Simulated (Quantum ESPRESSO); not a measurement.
Field gradients of KRb₂ScF₆ from the PAW reconstruction of the field gradient on a scalar-relativistic PBE ground state (a modified build of Quantum ESPRESSO, JTH datasets), 22.5 Ha, k-mesh 5×5×5 through Γ:

```
CELL_PARAMETERS angstrom
     -3.13619     3.13619     4.55329
      3.13619    -3.13619     4.55329
      3.13619     3.13619    -4.55329
ATOMIC_POSITIONS crystal
  K  0.50000 0.50000 0.00000
  Rb 0.75000 0.25000 0.50000
  Rb 0.25000 0.75000 0.50000
  Sc 0.00000 0.00000 0.00000
  F  0.72204 0.83849 0.56053
  F  0.27796 0.16151 0.43947
  F  0.83849 0.27796 0.11645
  F  0.16151 0.72204 0.88355
  F  0.22227 0.22227 0.00000
  F  0.77773 0.77773 0.00000
```
The geometry is a computed Materials Project entry, not a measured one. It is KRb2ScF6 in I4/m; whether this form has been observed was not checked. Stability against distortions was not tested. The run has no spin polarisation.

Vzz is the sum of three terms, each taken along its main axis: the smooth valence density, the ions (nucleus and frozen core) with the augmentation charges of all other spheres, and the all-electron minus smooth density in the atom's own sphere. The split hangs on the datasets.  Cores are frozen. Against all-electron runs on small test molecules, this scheme's |Vzz| missed by −11 % on Sc, −6 to +4 % (−29 % in KF) on F. Rb had no test against all-electron runs.

```
site                   smooth valence density  ions and other spheres  own sphere  Vzz (a.u.)
---------------------  ----------------------  ----------------------  ----------  ----------
Rb (atoms 2, 3)                        -0.052                   0.039         ___         ___
Sc (atom 4)                             0.010                  -0.010         ___         ___
F1 (atoms 5, 6, 7, 8)                  -0.252                   0.297         ___         ___
F2 (atoms 9, 10)                       -0.290                   0.330         ___         ___
```

Q: Fill in the missing entries.

A: 
- Rb (atoms 2, 3), own sphere: -0.391
- Rb (atoms 2, 3), Vzz (a.u.): -0.404
- Sc (atom 4), own sphere: 0.038
- Sc (atom 4), Vzz (a.u.): 0.038
- F1 (atoms 5, 6, 7, 8), own sphere: 0.148
- F1 (atoms 5, 6, 7, 8), Vzz (a.u.): 0.194
- F2 (atoms 9, 10), own sphere: 0.115
- F2 (atoms 9, 10), Vzz (a.u.): 0.155
